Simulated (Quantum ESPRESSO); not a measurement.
A self-consistent single point of Nb3Co8Si (P3m1, 12 atoms in the cell) with Quantum ESPRESSO

Method of the run: PBEsol, PSlibrary ultrasoft (PBE) pseudopotentials (plane waves; Quantum ESPRESSO 7.5).

This input was run:

```fortran
&control
    calculation = 'scf'
    prefix = 'pwscf'
    outdir = './tmp/'
    pseudo_dir = './'
    tprnfor = .true.
    tstress = .true.
/
&system
    ibrav = 0
    celldm(1) = 9.0179652062
    nat = 12
    ntyp = 3
    ecutwfc = 55
    ecutrho = 330
    occupations = 'smearing'
    smearing = 'fermi-dirac'
    degauss = 0.0036749
    nspin = 2
    starting_magnetization(2) = 0.333
    input_dft = 'pbesol'
/
&electrons
    conv_thr = 1.0e-11
    mixing_beta = 0.4
/
ATOMIC_SPECIES
Nb    92.9064  Nb.pbe-spn-rrkjus_psl.1.0.0.UPF
Co    58.9332  Co.pbe-n-rrkjus_psl.1.0.0.UPF
Si    28.0850  Si.pbe-n-rrkjus_psl.1.0.0.UPF
ATOMIC_POSITIONS crystal
Nb    0.0000000000    0.0000000000    0.5552400000
Nb    0.0000000000    0.0000000000    0.9289600000
Nb    0.6666666667    0.3333333333    0.0887100000
Co    0.3333333333    0.6666666667    0.4949000000
Co    0.3333333333    0.6666666667    0.9927000000
Co    0.1644000000    0.8356000000    0.2479600000
Co    0.1644000000    0.3288000000    0.2479600000
Co    0.6712000000    0.8356000000    0.2479600000
Co    0.5032000000    0.4968000000    0.7451300000
Co    0.5032000000    0.0064000000    0.7451300000
Co    0.9936000000    0.4968000000    0.7451300000
Si    0.6666666667    0.3333333333    0.4599600000
K_POINTS automatic
5 5 3  0 0 0
CELL_PARAMETERS alat
   1.0000000000     0.0000000000     0.0000000000
  -0.5000000000     0.8660254038     0.0000000000
   0.0000000000     0.0000000000     1.6014164239
```

Output, abridged:

```
     file Nb.pbe-spn-rrkjus_psl.1.0.0.UPF: wavefunction(s)  4S 4P renormalized
     file Co.pbe-n-rrkjus_psl.1.0.0.UPF: wavefunction(s)  3D renormalized

     Message from routine setup:
     using ibrav=0 with symmetry is DISCOURAGED, use correct ibrav instead
     G-vector sticks info
     --------------------
     sticks:   dense  smooth     PW     G-vecs:    dense   smooth      PW
     Sum        1843    1237    349               102809    56085    8317

     bravais-lattice index     =            0
     lattice parameter (alat)  =       9.0180  a.u.
     unit-cell volume          =    1017.0928 (a.u.)^3
     number of atoms/cell      =           12
     number of atomic types    =            3
     number of electrons       =       115.00
     number of Kohn-Sham states=           70
     kinetic-energy cutoff     =      55.0000  Ry
     charge density cutoff     =     330.0000  Ry
     scf convergence threshold =      1.0E-11
     mixing beta               =       0.4000
     number of iterations used =            8  plain     mixing
     Exchange-correlation= PBESOL
                           (   1   4  10   8   0   0   0)

     crystal axes: (cart. coord. in units of alat)
               a(1) = (   1.000000   0.000000   0.000000 )
               a(2) = (  -0.500000   0.866025   0.000000 )
               a(3) = (   0.000000   0.000000   1.601416 )

     reciprocal axes: (cart. coord. in units 2 pi/alat)
               b(1) = (  1.000000  0.577350 -0.000000 )
               b(2) = (  0.000000  1.154701  0.000000 )
               b(3) = (  0.000000 -0.000000  0.624447 )

     ./Nb.pbe-spn-rrkjus_psl.1.0.0.UPF
     Pseudo is Ultrasoft + core correction, Zval = 13.0
     Using radial grid of 1227 points,  6 beta functions with:
     Q(r) pseudized with 0 coefficients

     ./Co.pbe-n-rrkjus_psl.1.0.0.UPF
     Pseudo is Ultrasoft + core correction, Zval =  9.0
   [... lines left out ...]
                       cart. coord. in units 2pi/alat
        k(    1) = (   0.0000000   0.0000000   0.0000000), wk =   0.0133333
        k(    2) = (   0.0000000   0.0000000   0.2081491), wk =   0.0266667
        k(    3) = (   0.0000000   0.2309401   0.0000000), wk =   0.0800000
        k(    4) = (   0.0000000   0.2309401   0.2081491), wk =   0.0800000
        k(    5) = (   0.0000000   0.4618802   0.0000000), wk =   0.0800000
        k(    6) = (   0.0000000   0.4618802   0.2081491), wk =   0.0800000
        k(    7) = (   0.2000000   0.3464102   0.0000000), wk =   0.0800000
        k(    8) = (   0.2000000   0.3464102   0.2081491), wk =   0.1600000
        k(    9) = (   0.2000000   0.5773503   0.0000000), wk =   0.0800000
        k(   10) = (   0.2000000   0.5773503   0.2081491), wk =   0.1600000
        k(   11) = (   0.0000000  -0.2309401   0.2081491), wk =   0.0800000
        k(   12) = (   0.0000000  -0.4618802   0.2081491), wk =   0.0800000

     Dense  grid:   102809 G-vectors     FFT dimensions: (  54,  54,  90)

     Smooth grid:    56085 G-vectors     FFT dimensions: (  45,  45,  72)

     Initial potential from superposition of free atoms

     starting charge     114.9934, renormalised to     115.0000
     Self-consistent Calculation

     iteration #  1     ecut=    55.00 Ry     beta= 0.40
     Davidson diagonalization with overlap
     ethr =  1.00E-02,  avg # of iterations =  2.0

     total energy              =    -970.85049328 Ry
     estimated scf accuracy    <       1.75047274 Ry

     total magnetization       =    10.66 Bohr mag/cell
     absolute magnetization    =    11.46 Bohr mag/cell

     iteration #  2     ecut=    55.00 Ry     beta= 0.40
     Davidson diagonalization with overlap
     ethr =  1.52E-03,  avg # of iterations =  4.3

     total energy              =    -970.27540744 Ry
     estimated scf accuracy    <      17.52996573 Ry

     total magnetization       =    13.68 Bohr mag/cell
     absolute magnetization    =    15.09 Bohr mag/cell

     iteration #  3     ecut=    55.00 Ry     beta= 0.40
     Davidson diagonalization with overlap
     ethr =  1.52E-03,  avg # of iterations =  2.8

     total energy              =    -971.03011119 Ry
     estimated scf accuracy    <      11.64323108 Ry

   [... lines left out ...]
     estimated scf accuracy    <          1.7E-10 Ry

     total magnetization       =     3.85 Bohr mag/cell
     absolute magnetization    =     5.21 Bohr mag/cell

     iteration # 61     ecut=    55.00 Ry     beta= 0.40
     Davidson diagonalization with overlap
     ethr =  1.00E-13,  avg # of iterations =  1.6

     Magnetic moment per site  (integrated on atomic sphere of radius R)
     atom   1 (R=0.232)  charge= 10.3017  magn= -0.1137
     atom   2 (R=0.232)  charge= 10.2863  magn= -0.1033
     atom   3 (R=0.232)  charge= 10.2845  magn= -0.1372
     atom   4 (R=0.202)  charge=  7.3467  magn=  0.9810
     atom   5 (R=0.202)  charge=  7.3344  magn=  0.7466
     atom   6 (R=0.202)  charge=  7.3707  magn=  0.5408
     atom   7 (R=0.202)  charge=  7.3707  magn=  0.5408
     atom   8 (R=0.202)  charge=  7.3707  magn=  0.5408
     atom   9 (R=0.202)  charge=  7.3630  magn=  0.3764
     atom  10 (R=0.202)  charge=  7.3630  magn=  0.3764
     atom  11 (R=0.202)  charge=  7.3630  magn=  0.3764
     atom  12 (R=0.222)  charge=  2.1151  magn=  0.0122
     End of self-consistent calculation

 ------ SPIN UP ------------

          k = 0.0000 0.0000 0.0000 (  6995 PWs)   bands (ev):

   -39.2883 -39.1929 -39.0821 -15.5530 -15.4565 -15.4565 -15.3997 -15.3997
   -15.3612 -15.0954 -15.0954 -15.0660   5.5674   8.8740   9.1022  10.7868
    10.9261  10.9261  11.1815  11.3514  11.3561  11.3561  11.7674  11.7674
    11.8123  12.1762  12.3884  12.3884  12.6316  12.6316  12.8921  12.9546
    12.9546  13.0192  13.0192  13.4064  13.4064  13.4863  13.8269  13.8269
    14.1347  14.2605  14.3240  14.3240  14.4588  14.4588  14.6106  14.6106
    14.7189  14.7767  14.7767  14.8158  14.9647  14.9647  15.0646  15.0646
    15.1029  15.5368  15.5368  15.6195  15.8476  15.8476  16.1028  16.1549
    16.3649  16.3649  16.7382  16.7382  17.3374  17.6519

          k = 0.0000 0.0000 0.2081 (  7060 PWs)   bands (ev):

   -39.2886 -39.1930 -39.0827 -15.5521 -15.4560 -15.4560 -15.4004 -15.4004
   -15.3597 -15.0954 -15.0954 -15.0688   5.6746   8.0486   9.8812  10.8712
    10.8712  10.8786  11.1713  11.3959  11.3959  11.4613  11.6730  11.8065
    11.8065  12.2293  12.4793  12.4793  12.6631  12.6631  12.8123  12.8123
    13.0142  13.1227  13.1227  13.4352  13.4352  13.5217  13.7838  13.7838
    13.9114  14.0232  14.0232  14.0535  14.5500  14.5500  14.6547  14.6547
    14.7134  14.7134  14.7286  14.8056  14.8511  14.8511  15.2233  15.2233
    15.3266  15.6050  15.6050  15.8252  15.8252  15.8361  16.1028  16.1549
    16.2808  16.2808  16.6370  16.8611  16.8611  17.7424

   [... 10 blocks of this kind left out ...]

 ------ SPIN DOWN ----------

          k = 0.0000 0.0000 0.0000 (  6995 PWs)   bands (ev):

   -39.3681 -39.2862 -39.1587 -15.6425 -15.5470 -15.5470 -15.5011 -15.5011
   -15.4616 -15.1916 -15.1916 -15.1487   5.5805   8.9054   9.1517  11.0688
    11.0688  11.0756  11.4845  11.5954  11.5993  11.5993  12.0363  12.0363
    12.0486  12.4840  12.8509  12.8509  13.0499  13.0499  13.2044  13.3332
    13.3332  13.3876  13.3876  13.8412  13.8412  13.9101  14.2258  14.2258
    14.3071  14.4091  14.4091  14.8889  14.8889  15.0280  15.0892  15.0892
   [... lines left out ...]
     the Fermi energy is    15.7155 ev
!    total energy              =    -971.69134616 Ry
     total magnetization       =     3.85 Bohr mag/cell
     absolute magnetization    =     5.21 Bohr mag/cell
   [... lines left out ...]

     convergence has been achieved in  61 iterations

     Forces acting on atoms (cartesian axes, Ry/au):

     atom    1 type  1   force =     0.00000000    0.00000000    0.00299844
     atom    2 type  1   force =     0.00000000    0.00000000   -0.00168527
     atom    3 type  1   force =     0.00000000    0.00000000    0.00039347
     atom    4 type  2   force =     0.00000000    0.00000000    0.00093909
     atom    5 type  2   force =     0.00000000    0.00000000    0.00070096
     atom    6 type  2   force =     0.00254835   -0.00147129   -0.00285601
     atom    7 type  2   force =     0.00000000    0.00294258   -0.00285601
     atom    8 type  2   force =    -0.00254835   -0.00147129   -0.00285601
     atom    9 type  2   force =    -0.00165826    0.00095740    0.00095845
     atom   10 type  2   force =    -0.00000000   -0.00191480    0.00095845
     atom   11 type  2   force =     0.00165826    0.00095740    0.00095845
     atom   12 type  3   force =     0.00000000    0.00000000    0.00234600

     Total force =     0.009114     Total SCF correction =     0.000006

          total   stress  (Ry/bohr**3)                   (kbar)     P=     -116.07
  -0.00080524   0.00000000   0.00000000         -118.46        0.00        0.00
   0.00000000  -0.00080524   0.00000000            0.00     -118.46        0.00
   0.00000000   0.00000000  -0.00075661            0.00        0.00     -111.30

   JOB DONE.
```

The run converged in 61 iterations.

The starting cell comes from a database of computed structures (which also holds hypothetical and non-ambient phases and stackings), without a prior relaxation at this level. Its lattice was rescaled by a random factor within 2.5 % of one. The magnetic order is the one reached from the typed start; others were not searched systematically. With a pressure of about -12 GPa the cell is away from its equilibrium volume at this level.

Cost on one core of a shared machine: roughly 30 min.
